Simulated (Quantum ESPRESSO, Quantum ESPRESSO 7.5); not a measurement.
# KZnCl3 (cubic perovskite type): gap and tunnelling decay against the lattice constant

Wanted: energy, gap and decay constants of KZnCl3 (cubic perovskite type) over a range of lattice constants.

Program: Quantum ESPRESSO 7.5. Level of theory: plane-wave DFT, PBE, GBRV ultrasoft pseudopotentials. Results are calculated unless marked as measured.

The structure was built from a prototype and need not be the compound's stable phase.

**1. The structure**

Symmetry: Pm-3m, No. 221, cubic system. Conventional cell: a = 4.789 Å, b = 4.789 Å, c = 4.789 Å, α = 90.00°, β = 90.00°, γ = 90.00°. Nearest to K lie 12 Cl at 3.39 Å. Nearest to Cl lie 2 Zn at 2.39 Å and 4 K at 3.39 Å. Zn has 6 Cl at 2.39 Å nearest. Farther neighbours and most contacts between anions are not listed.

**2. Ground state, a = 4.789 Å**

pwcond needs a cell whose third axis lies along the current and stands perpendicular to the other two.

Contents of a0.scf.in:

```
&control
  prefix = 'a0.scf'
  outdir = './out'
  pseudo_dir = './pseudo'
  calculation = 'scf'
  tprnfor = .true.
/
&system
  ibrav = 0
  nat = 5
  ntyp = 3
  ecutwfc = 40
  ecutrho = 200
  occupations = 'fixed'
  nbnd = 29
/
&electrons
  conv_thr = 1e-09
  mixing_beta = 0.6
  electron_maxstep = 120
/
ATOMIC_SPECIES
  K   39.0983  k_pbe_v1.4.uspp.F.UPF
  Cl  35.4500  cl_pbe_v1.4.uspp.F.UPF
  Zn  65.3800  zn_pbe_v1.uspp.F.UPF
CELL_PARAMETERS angstrom
  4.78900000000000 0.00000000000000 0.00000000000000
  0.00000000000000 4.78900000000000 0.00000000000000
  0.00000000000000 0.00000000000000 4.78900000000000
ATOMIC_POSITIONS crystal
  K   0.000000000000 0.000000000000 0.000000000000
  Cl  0.500000000000 0.500000000000 0.000000000000
  Zn  0.500000000000 0.500000000000 0.500000000000
  Cl  0.500000000000 0.000000000000 0.500000000000
  Cl  0.000000000000 0.500000000000 0.500000000000
K_POINTS automatic
  6 6 6 0 0 0
```

Launch:

```bash
$ OMP_NUM_THREADS=1 mpirun -n 4 pw.x -nk 4 -in a0.scf.in > a0.scf.out
```

The program printed:

```text
Program PWSCF v.7.5 starts
[citation notice left out]

     Parallel version (MPI & OpenMP), running on       4 processor cores
     Number of MPI processes:                 4
     Threads/MPI process:                     1

     MPI processes distributed on     1 nodes
[...]
Current dimensions of program PWSCF are:
     Max number of different atomic species (ntypx) = 10
     Max number of k-points (npk) =  40000
     Max angular momentum in pseudopotentials (lmaxx) =  4
     Message from routine setup:
     using ibrav=0 with symmetry is DISCOURAGED, use correct ibrav instead

     K-points division:     npool     =       4
     Subspace diagonalization in iterative solution of the eigenvalue problem:
     a serial algorithm will be used

     G-vector sticks info
     --------------------
     sticks:   dense  smooth     PW     G-vecs:    dense   smooth      PW
     Sum        1305    1041    305                35513    25341    4139

     Using Slab Decomposition

     bravais-lattice index     =            0
     lattice parameter (alat)  =       9.0499  a.u.
     unit-cell volume          =     741.1927 (a.u.)^3
     number of atoms/cell      =            5
     number of atomic types    =            3
     number of electrons       =        50.00
     number of Kohn-Sham states=           29
     kinetic-energy cutoff     =      40.0000  Ry
     charge density cutoff     =     200.0000  Ry
     scf convergence threshold =      1.0E-09
     mixing beta               =       0.6000
     number of iterations used =            8  plain     mixing
     Exchange-correlation= SLA  PW   PBE  PBE
                           (   1   4   3   4   0   0   0)

     celldm(1)=   9.049898  celldm(2)=   0.000000  celldm(3)=   0.000000
     celldm(4)=   0.000000  celldm(5)=   0.000000  celldm(6)=   0.000000

     crystal axes: (cart. coord. in units of alat)
               a(1) = (   1.000000   0.000000   0.000000 )
               a(2) = (   0.000000   1.000000   0.000000 )
               a(3) = (   0.000000   0.000000   1.000000 )

     reciprocal axes: (cart. coord. in units 2 pi/alat)
               b(1) = (  1.000000  0.000000  0.000000 )
               b(2) = (  0.000000  1.000000  0.000000 )
               b(3) = (  0.000000  0.000000  1.000000 )

     PseudoPot. # 1 for K  read from file:
     ./pseudo/k_pbe_v1.4.uspp.F.UPF
     Pseudo is Ultrasoft + core correction, Zval =  9.0
     Generated by new atomic code, or converted to UPF format
     Using radial grid of  841 points,  6 beta functions with:
                l(1) =   0
                l(2) =   0
                l(3) =   1
                l(4) =   1
                l(5) =   2
                l(6) =   2
     Q(r) pseudized with  6 coefficients,  rinner =    1.500   1.500   1.500
                                                       1.500   1.500

     PseudoPot. # 2 for Cl read from file:
     ./pseudo/cl_pbe_v1.4.uspp.F.UPF
     Pseudo is Ultrasoft + core correction, Zval =  7.0
     Generated by new atomic code, or converted to UPF format
     Using radial grid of  909 points,  6 beta functions with:
                l(1) =   0
                l(2) =   0
                l(3) =   1
                l(4) =   1
                l(5) =   2
                l(6) =   2
     Q(r) pseudized with  8 coefficients,  rinner =    1.300   1.300   1.300
                                                       1.300   1.300

     PseudoPot. # 3 for Zn read from file:
     ./pseudo/zn_pbe_v1.uspp.F.UPF
     Pseudo is Ultrasoft, Zval = 20.0
     Generated by new atomic code, or converted to UPF format
     Using radial grid of  943 points,  6 beta functions with:
                l(1) =   0
                l(2) =   0
                l(3) =   1
                l(4) =   1
                l(5) =   2
                l(6) =   2
     Q(r) pseudized with  8 coefficients,  rinner =    1.100   1.100   1.100
                                                       1.100   1.100

     atomic species   valence    mass     pseudopotential
     K                 9.00    39.09830     K ( 1.00)
     Cl                7.00    35.45000     Cl( 1.00)
     Zn               20.00    65.38000     Zn( 1.00)

     48 Sym. Ops., with inversion, found

   Cartesian axes

     site n.     atom                  positions (alat units)
         1        K      tau(   1) = (   0.0000000   0.0000000   0.0000000  )
         2        Cl     tau(   2) = (   0.5000000   0.5000000   0.0000000  )
         3        Zn     tau(   3) = (   0.5000000   0.5000000   0.5000000  )
         4        Cl     tau(   4) = (   0.5000000   0.0000000   0.5000000  )
         5        Cl     tau(   5) = (   0.0000000   0.5000000   0.5000000  )

     number of k points=    20
                       cart. coord. in units 2pi/alat
        k(    1) = (   0.0000000   0.0000000   0.0000000), wk =   0.0092593
        k(    2) = (   0.0000000   0.0000000   0.1666667), wk =   0.0555556
        k(    3) = (   0.0000000   0.0000000   0.3333333), wk =   0.0555556
        k(    4) = (   0.0000000   0.0000000  -0.5000000), wk =   0.0277778
        k(    5) = (   0.0000000   0.1666667   0.1666667), wk =   0.1111111
        k(    6) = (   0.0000000   0.1666667   0.3333333), wk =   0.2222222
        k(    7) = (   0.0000000   0.1666667  -0.5000000), wk =   0.1111111
        k(    8) = (   0.0000000   0.3333333   0.3333333), wk =   0.1111111
        k(    9) = (   0.0000000   0.3333333  -0.5000000), wk =   0.1111111
        k(   10) = (   0.0000000  -0.5000000  -0.5000000), wk =   0.0277778
[...]
k(   20) = (  -0.5000000  -0.5000000  -0.5000000), wk =   0.0092593

     Dense  grid:    35513 G-vectors     FFT dimensions: (  45,  45,  45)

     Smooth grid:    25341 G-vectors     FFT dimensions: (  40,  40,  40)

     Estimated max dynamical RAM per process >      65.70 MB

     Estimated total dynamical RAM >     236.80 MB

     Initial potential from superposition of free atoms

     starting charge      49.4964, renormalised to      50.0000

     negative rho (up, down):  4.344E-02 0.000E+00
     Starting wfcs are   33 randomized atomic wfcs

     total cpu time spent up to now is        1.2 secs

     per-process dynamical memory:    58.2 Mb

     Self-consistent Calculation

     iteration #  1     ecut=    40.00 Ry     beta= 0.60
     Davidson diagonalization with overlap
     ethr =  1.00E-02,  avg # of iterations =  6.0

     negative rho (up, down):  4.431E-02 0.000E+00

     total cpu time spent up to now is        1.8 secs

     total energy              =    -618.55144667 Ry
     estimated scf accuracy    <       0.70866563 Ry

     iteration #  2     ecut=    40.00 Ry     beta= 0.60
[...]
negative rho (up, down):  4.323E-02 0.000E+00

[...]
total energy              =    -618.82095450 Ry
     estimated scf accuracy    <       0.51811615 Ry

     iteration #  3     ecut=    40.00 Ry     beta= 0.60
[...]
negative rho (up, down):  4.213E-02 0.000E+00

[...]
total energy              =    -618.91385379 Ry
     estimated scf accuracy    <       0.00583910 Ry

     iteration #  4     ecut=    40.00 Ry     beta= 0.60
[...]
negative rho (up, down):  4.191E-02 0.000E+00

[...]
total energy              =    -618.91706732 Ry
     estimated scf accuracy    <       0.00141149 Ry

     iteration #  5     ecut=    40.00 Ry     beta= 0.60
[...]
negative rho (up, down):  4.183E-02 0.000E+00

[...]
total energy              =    -618.91744014 Ry
     estimated scf accuracy    <       0.00002202 Ry

     iteration #  6     ecut=    40.00 Ry     beta= 0.60
[...]
c_bands:  1 eigenvalues not converged
[...]
negative rho (up, down):  4.178E-02 0.000E+00

[...]
total energy              =    -618.91746219 Ry
     estimated scf accuracy    <       0.00000300 Ry

     iteration #  7     ecut=    40.00 Ry     beta= 0.60
[...]
negative rho (up, down):  4.175E-02 0.000E+00

[...]
total energy              =    -618.91746344 Ry
     estimated scf accuracy    <       0.00000229 Ry

     iteration #  8     ecut=    40.00 Ry     beta= 0.60
[...]
negative rho (up, down):  4.175E-02 0.000E+00

[...]
total energy              =    -618.91746401 Ry
     estimated scf accuracy    <       0.00000003 Ry

     iteration #  9     ecut=    40.00 Ry     beta= 0.60
[...]
negative rho (up, down):  4.174E-02 0.000E+00

[...]
total energy              =    -618.91746407 Ry
     estimated scf accuracy    <       0.00000003 Ry

     iteration # 10     ecut=    40.00 Ry     beta= 0.60
[...]
negative rho (up, down):  4.174E-02 0.000E+00

[...]
total energy              =    -618.91746407 Ry
     estimated scf accuracy    <          2.5E-09 Ry

     iteration # 11     ecut=    40.00 Ry     beta= 0.60
[...]
negative rho (up, down):  4.174E-02 0.000E+00

[...]
End of self-consistent calculation

          k = 0.0000 0.0000 0.0000 (  3119 PWs)   bands (ev):

  -119.9076 -74.0958 -74.0958 -74.0958 -23.6512 -10.1670  -8.9739  -8.9739
    -7.1384  -7.1384  -7.1384  -0.9243  -0.9243  -0.9243  -0.7097  -0.7097
     0.5093   0.5093   0.5093   3.2491   3.2491   3.2491   3.6159   3.6159
     3.6159   6.0047   9.8813  11.1269  11.1269

          k = 0.0000 0.0000 0.1667 (  3142 PWs)   bands (ev):

  -119.9076 -74.0958 -74.0958 -74.0958 -23.6508 -10.1090  -9.0410  -8.9706
    -7.1365  -7.1365  -7.1173  -1.0432  -0.9443  -0.9443  -0.9240  -0.7095
     0.5713   0.5713   0.8203   3.1673   3.1980   3.1980   3.2414   3.5548
     3.5548   6.6607  10.2778  11.3545  11.4752

          k = 0.0000 0.0000 0.3333 (  3166 PWs)   bands (ev):

  -119.9076 -74.0958 -74.0958 -74.0957 -23.6501  -9.9671  -9.1973  -8.9640
    -7.1321  -7.1321  -7.0800  -1.4897  -0.9811  -0.9811  -0.9234  -0.7090
     0.7001   0.7001   1.2956   2.6049   3.0130   3.0715   3.0715   3.4541
     3.4541   8.0947  11.2100  11.8661  12.2824

          k = 0.0000 0.0000-0.5000 (  3178 PWs)   bands (ev):

  -119.9076 -74.0958 -74.0958 -74.0957 -23.6497  -9.8705  -9.2996  -8.9607
    -7.1297  -7.1297  -7.0641  -1.6644  -0.9982  -0.9982  -0.9231  -0.7087
     0.7682   0.7682   1.6017   2.2162   2.9399   2.9961   2.9961   3.4133
     3.4133   9.1539  11.7716  12.0368  12.7813

          k = 0.0000 0.1667 0.1667 (  3159 PWs)   bands (ev):

  -119.9076 -74.0958 -74.0958 -74.0958 -23.6505 -10.0499  -9.0670  -9.0029
    -7.1343  -7.1260  -7.1119  -1.1031  -0.9803  -0.9453  -0.9431  -0.9249
     0.4103   0.6386   1.3144   2.7701   3.0771   3.1576   3.2990   3.4792
     3.7122   7.1252  10.6231  11.6426  11.6587

          k = 0.0000 0.1667 0.3333 (  3163 PWs)   bands (ev):

  -119.9076 -74.0958 -74.0958 -74.0957 -23.6498  -9.9039  -9.2032  -9.0083
    -7.1299  -7.1224  -7.0863  -1.4875  -1.0224  -0.9816  -0.9798  -0.9441
     0.4163   0.7801   1.8748   2.3287   2.8428   3.0487   3.3505   3.3583
     3.6789   8.3608  11.4698  12.1429  12.3700

[...]
highest occupied, lowest unoccupied level (ev):     4.2543    6.0047

!    total energy              =    -618.91746407 Ry
     estimated scf accuracy    <          2.4E-11 Ry

     The total energy is the sum of the following terms:
     one-electron contribution =    -547.97887641 Ry
     hartree contribution      =     289.90284380 Ry
     xc contribution           =     -79.89271177 Ry
     ewald contribution        =    -280.94871969 Ry

     convergence has been achieved in  11 iterations

     negative rho (up, down):  4.174E-02 0.000E+00

     Forces acting on atoms (cartesian axes, Ry/au):

     atom    1 type  1   force =     0.00000000    0.00000000    0.00000000
     atom    2 type  2   force =     0.00000000    0.00000000    0.00000000
     atom    3 type  3   force =     0.00000000    0.00000000    0.00000000
     atom    4 type  2   force =     0.00000000    0.00000000    0.00000000
     atom    5 type  2   force =     0.00000000    0.00000000    0.00000000

     Total force =     0.000000     Total SCF correction =     0.000000

[...]
=------------------------------------------------------------------------------=
   JOB DONE.
=------------------------------------------------------------------------------=
```

Wall time 8.8 s (4 MPI ranks of Intel Xeon 6975P-C (Granite Rapids), shared host); peak memory 0.43 GiB; 34 s of CPU time.

This step gave:

| Item | Value |
| --- | --- |
| free energy | -8420.8011 eV |
| valence top, on the run's zero | 4.254 eV |
| conduction bottom, on the run's zero | 6.005 eV |
| gap by band count | 1.750 eV |

[end of part 1 of 4]

[Logs are printed without paths, hosts, clocks, repeated set-up lines and the standing remarks that a program may print on its own settings, such as how far it seeks lower states.]

[Hosts, paths, dates, database ids (printed as entryN), source tags and the programs' standing remarks are cut or masked in the printed files.]

[Maps of the electrostatic potential energy from the unnamed code leave out the sawtooth potential of an applied field or a dipole correction, so their vacuum need not be flat; planar profiles and work functions include it.]
